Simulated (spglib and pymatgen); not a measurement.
Space group R-3m, hexagonal axes (No. 166); a = b = 3.7145 Å, c = 28.1339 Å, α = β = 90.00°, γ = 120.00°

```csv
atom,site,symmetry,x,y,z
Tm,6c,3m,0.0000,0.0000,0.2837
Cl,6c,3m,0.0000,0.0000,0.1107
O,6c,3m,0.0000,0.0000,0.3630
```

Question: Do the factor-group analysis of the Γ-point phonons.

Answer: Point group -3m, 6 atoms in the primitive cell, 18 modes. Γ = 3A1g + 3Eg + 3A2u + 3Eu. Acoustic: A2u + Eu. IR active: 2A2u + 2Eu. Raman active: 3A1g + 3Eg. Silent: none. (Labels as in phonopy's character tables, standard setting.)

Structure: Materials Project mp-772295, relaxed with DFT. Analysis: spglib and pymatgen, 0.01 Å.
